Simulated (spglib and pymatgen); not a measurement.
LiMg4Al(MoO4)6: triclinic, a = 6.9950 Å, b = 8.3803 Å, c = 9.8674 Å, α = 95.89°, β = 107.12°, γ = 101.61°.

**Question.** Give the spacings of the planes (132) and (221) and the angle between them.

**Answer.** d(132) = 1.874 Å, d(221) = 2.059 Å, angle between normals 20.5°; both lie in the zone [-1 3 -4].

**Question.** Compute d for (301) and (1 -1 0) and their interplanar angle.

**Answer.** d(301) = 1.969 Å, d(1 -1 0) = 5.794 Å, angle between normals 46.4°; both lie in the zone [1 1 -3].

**Question.** Give the spacings of the planes (120) and (203) and the angle between them.

**Answer.** d(120) = 3.107 Å, d(203) = 1.947 Å, angle between normals 54.5°; both lie in the zone [6 -3 -4].

Structure: Materials Project mp-1222638, relaxed with DFT. Worked out with spglib and pymatgen to 0.01 Å.
